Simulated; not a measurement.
# TlBiO3 (model cell, started as cubic perovskite with Bi in the octahedra): a soft mode frozen in, part 3 of 3

Aim: this structure of TlBiO3 (model cell, started as cubic perovskite with Bi in the octahedra) is to be tested for unstable modes, and one is followed downhill.

DFT PBEsol, scalar-relativistic, plane waves, PAW; PAW set soft_1.

So far. Step 5 (Energy along the mode, all amplitudes (two of the runs …): The lowest of the steps tried is at 0.32 Å, 2.20 meV/atom below the parent; the bottom of the well need not coincide with a step. Step 7 (The new phase in its own primitive cell): The largest force component left is 0.014 meV/Å and the pressure is 0.000 GPa, within the tolerances set. The cell now holds 15.21 Å³/atom. The relaxed cell has a = 5.956, c = 8.573 Å (conventional setting).

The structure was built from a prototype and need not be the compound's stable phase.

### Step 8. Modes of the new phase

A relaxed structure may still be a saddle point, so its zone-centre modes are computed. No field response is asked, since the mesh shows no gap.

The input, input.yaml:

```yaml
crystal:
  lattice:
    - [-2.9780298841, 2.9780298841, 4.286554767]
    - [2.9780298841, -2.9780298841, 4.286554767]
    - [2.9780298841, 2.9780298841, -4.286554767]
  atoms:
    - { symbol: Tl, position: [0.75, 0.25, 0.5] }
    - { symbol: Tl, position: [0.25, 0.75, 0.5] }
    - { symbol: Bi, position: [0.0, 0.0, 0.0] }
    - { symbol: Bi, position: [0.5, 0.5, 0.0] }
    - { symbol: O, position: [0.7066499162, 0.2066499162, 0.9132998325] }
    - { symbol: O, position: [0.2933500838, 0.7933500838, 0.0867001675] }
    - { symbol: O, position: [0.75, 0.75, 0.0] }
    - { symbol: O, position: [0.25, 0.25, 0.0] }
    - { symbol: O, position: [0.2066499162, 0.2933500838, 0.5] }
    - { symbol: O, position: [0.7933500838, 0.7066499162, 0.5] }
kpoints:
  mp_grid: { grid: [8, 8, 8] }
hamiltonian:
  xc: pbesol
  pseudopotentials: { kind: paw, paw: { folder: soft_1 }, xc_functional: pbe }
scf:
  occupations: { method: methfessel_paxton, width: 0.2 }
output:
  eigenvalues: true
phonons:
  method: dfpt
```

On the command line:

```sh
> dft run input.yaml --threads 4 --pin off --max-ram 16384MiB --backend cpu --events-out ev --progress --plain --runs-dir out
```

Numbers of over 12 decimals in the logs are rounded to 6 here.

The program printed:

```text
[...]
Crystal: 10 atoms, lattice volume = 152.064 Å³
Basis set: ecut = 420 eV, 2963 PW (Γ), exchange–correlation on 96×96×96 points (8 copies of the dense FFT grid, shifted against one another)
Bands: 56, of which v1, the nominal top of the filled ones, is band 46 counted from 1 (45 counted from 0)
Symmetry: 16 space group operations
k-points: 260 of 512 (irreducible under 1 space group operation, time reversal used)
[...]
SCF iter   1: F=—  HF=-50443.858101 eV  |F-HF|=—  |Δ(HF+E_count)|=         —  Δρ=6.30e-2  dr2=7.29e0  ethr=3.10e-3  ⟨swp⟩=6.1  Hψ=59389  notcnv=0
[...]
SCF iter  13: F=-50441.371928 eV  HF=-50441.371928 eV  |F-HF|=7.28e-12  |Δ(HF+E_count)|=  2.91e-11  S|Δr|=    0.00e0  Δρ=4.26e-8  dr2=2.84e-12  ethr=1.00e-12  ⟨swp⟩=12.9  Hψ=81096  notcnv=0
SCF 1 converged in 13 iterations: F = -50441.371928 eV  dr2 = 2.84e-12
[...]
DFPT response loops at Γ: preconditioner auto → Kerker (q_TF=auto, 2.509 Å⁻¹) (partly filled bands, converged f_vac=0.000); β = 1.00, the filter's whole step (`scf.mixing.beta` (0.50) is not read by the response loops under this deck's `scf.mixing.preconditioner`; to damp them name `kerker` or `kerker_dos`, under which they read `scf.mixing.beta`, and type it under 1.00, their step now; both keys bind the ground state too); Broyden in place of MSR1
SCF converged after 13 iterations
[...]
Free energy (F): -50441.371928 eV
[...]
Internal energy: -50441.358382 eV  (E = F + TS)
E sigma→0 (E₀):  -50441.368542 eV
Entropy (-TS):   -0.013546 eV (-1.355 meV/atom)
Fermi energy:    9.290923 eV
[...]
--- Band table (eV; the first three rows and the last of 260) ---
  k-point 0: bands = [... 42 lower, 7.5634, 8.3381, 8.4409, 8.4409, 8.8276, 13.4369, 13.9133, 14.0880, ... 6 higher]
  k-point 1: bands = [... 42 lower, 7.7916, 8.3300, 8.3974, 8.4662, 8.7581, 12.7763, 13.9522, 14.1393, ... 6 higher]
  k-point 2: bands = [... 42 lower, 8.0595, 8.4404, 8.6163, 8.6414, 8.7390, 12.2454, 13.9527, 14.1836, ... 6 higher]
  k-point 259: bands = [... 42 lower, 7.7141, 8.0682, 9.0917, 9.3782, 10.3196, 11.8965, 13.9777, 13.9810, ... 6 higher]
--- Phonons (Γ-DFPT): 8 representative perturbations + reference, on 260 of 512 k-points (Σ response iterations 30) ---
  k mesh reduced under 1 symmetry operation, with k and −k counted as one. Each operation leaves every solved perturbation unchanged. A smaller set is not used because it would not reduce the number of displacements times k-points to solve
  ASR residual: 3.237e-5 → 0.000e0 eV/Å²; symmetrization residual: 2.084e-5 eV/Å²
  ASR residual per site (eV/Å²): 1.60e-5 1.60e-5 1.59e-5 1.59e-5 1.88e-5 1.88e-5 3.24e-5 3.24e-5 1.88e-5 1.88e-5
  Γ frequencies (cm⁻¹): -66.18 -66.18 0.00 0.00 0.00 48.53 48.53 53.41 53.89 53.89 56.02 80.95 104.13 125.85 125.85 132.25 165.09 165.09 176.95 193.44 193.44 200.72 200.72 217.73 459.41 483.35 486.19 491.12 500.23 500.23
  non-analytic LO–TO correction: not included (Born effective charges unavailable; polar crystals: no LO–TO splitting at Γ)
```

Run time: 12 min. Hardware: 4 threads of Arm Neoverse V1, shared host; peak memory 6.1 GiB.

Numbers from this step:

| Quantity | Value |
| --- | --- |
| point group | 4/mmm |
| highest optical mode at the zone centre (no LO-TO term) | 500.2 cm⁻¹ |
| lowest optical zone-centre mode | -66.18 cm⁻¹ |

Patterns of degenerate modes are one choice out of their space. The modes at Γ (shares of kinetic energy by element, %) (negative means imaginary):

| mode | frequency (cm⁻¹) | symmetry | Tl % | Bi % | O % |
| --- | --- | --- | --- | --- | --- |
| 1 | -66.2 | Eg | 8 | 0 | 92 |
| 2 | -66.2 | Eg | 8 | 0 | 92 |
| 3 | 0.0 | acoustic | 44 | 45 | 10 |
| 4 | 0.0 | acoustic | 44 | 45 | 10 |
| 5 | 0.0 | acoustic | 44 | 45 | 10 |
| 6 | 48.5 | Eu | 50 | 22 | 28 |
| 7 | 48.5 | Eu | 50 | 22 | 28 |
| 8 | 53.4 | A2u | 51 | 22 | 27 |
| 9 | 53.9 | Eg | 91 | 0 | 9 |
| 10 | 53.9 | Eg | 91 | 0 | 9 |
| 11 | 56.0 | B2g | 99 | 0 | 1 |
| 12 | 81.0 | A1g | 0 | 0 | 100 |
| 13 | 104.1 | B1u | 0 | 0 | 100 |
| 14 | 125.8 | Eu | 5 | 32 | 63 |
| 15 | 125.8 | Eu | 5 | 32 | 63 |
| 16 | 132.2 | A2u | 5 | 29 | 66 |
| 17 | 165.1 | Eu | 0 | 37 | 62 |
| 18 | 165.1 | Eu | 0 | 37 | 62 |
| 19 | 176.9 | A1u | 0 | 100 | 0 |
| 20 | 193.4 | Eu | 0 | 59 | 41 |
| 21 | 193.4 | Eu | 0 | 59 | 41 |
| 22 | 200.7 | Eg | 1 | 0 | 99 |
| 23 | 200.7 | Eg | 1 | 0 | 99 |
| 24 | 217.7 | B2g | 1 | 0 | 99 |
| 25 | 459.4 | A2g | 0 | 0 | 100 |
| 26 | 483.4 | A2g | 0 | 0 | 100 |
| 27 | 486.2 | B1g | 0 | 0 | 100 |
| 28 | 491.1 | A2u | 0 | 4 | 96 |
| 29 | 500.2 | Eu | 0 | 4 | 96 |
| 30 | 500.2 | Eu | 0 | 4 | 96 |

Displacements in mode 2 (-66.2 cm⁻¹), the largest set to 1:
```
Tl1  0.00 -0.10  0.00
Tl2  0.00  0.10  0.00
Bi3  0.00  0.00  0.00
Bi4  0.00  0.00  0.00
O5   0.00  0.00  0.54
O6   0.00  0.00 -0.54
O7  -0.01 -1.00  0.00
O8   0.01  1.00  0.00
O9   0.00  0.00 -0.55
O10  0.00  0.00  0.55
```

Displacements in mode 23 (200.7 cm⁻¹), the largest set to 1:
```
Tl1  0.00 -0.05  0.00
Tl2  0.00  0.05  0.00
Bi3  0.00  0.00  0.00
Bi4  0.00  0.00  0.00
O5   0.00  0.00  0.86
O6   0.00  0.00 -0.86
O7   0.00  1.00  0.00
O8   0.00 -1.00  0.00
O9   0.00  0.00 -0.86
O10  0.00  0.00  0.86
```

Before it was imposed, the acoustic sum rule was missed by 3.2e-5 eV/Å². Small misses are needed for a sound result but don't prove that mesh and cutoff are converged. The lowest optical mode is imaginary, 66.2i cm⁻¹, so the energy falls along it.

### Step 9. Results

```json
{
  "unstable mode of the parent": "q = (-0.5, -0.5, -0.5), 79i cm⁻¹",
  "depth at the lowest point sampled": "2.20 meV/atom",
  "largest atomic shift at that point": "0.32 Å",
  "space group reached (within 0.01 Å)": "I4/mcm",
  "energy gained over the parent (first relaxation, on the mesh of the frozen mode)": "3.27 meV/atom",
  "volume per atom, phase reached": "15.2 Å³",
  "lowest optical zone-centre mode, phase reached": "-66.2 cm⁻¹",
  "highest optical mode at the zone centre (no LO-TO term), phase reached": "500 cm⁻¹"
}
```

In words: Along this mode the structure falls into I4/mcm, 3.27 meV/atom below the parent. At the parent's cell the well is 2.197 meV/atom deep on the steps tried, with its lowest point at a shift of 0.32 Å. Relaxing atoms and cell changes the gain by +1.08 meV/atom against the lowest step (energies at zero smearing). The new phase still has an imaginary mode at the zone centre of its cell, so it is a saddle point on the way to a lower structure. Of the 4 patterns followed to their end from this parent, this one ends 127 meV/atom above the lowest, R-3c. Another end point lies within 1 meV/atom; how such a difference moves with mesh and cutoff was not tested. Each path keeps the symmetry of its pattern, so a lower phase may lie along a pattern not tried. With no gap, or one that is small against the smearing, the frequencies hang on the k mesh and the smearing, most of all near Kohn anomalies. Spin-orbit coupling is left out, which can matter for the heavy elements here. The PAW files were made for PBE and serve the other functionals too. A phonon run warned that its eigensolver left some bands unconverged in a pass. The starting cell was built on a prototype and not taken from a measurement, so the phase need not exist.

[Logs are printed without paths, hosts, clocks, repeated set-up lines and the standing remarks that a program may print on its own settings, such as how far it seeks lower states.]

[Hosts, paths, dates, database ids (printed as entryN), source tags and the programs' standing remarks are cut or masked in the printed files.]
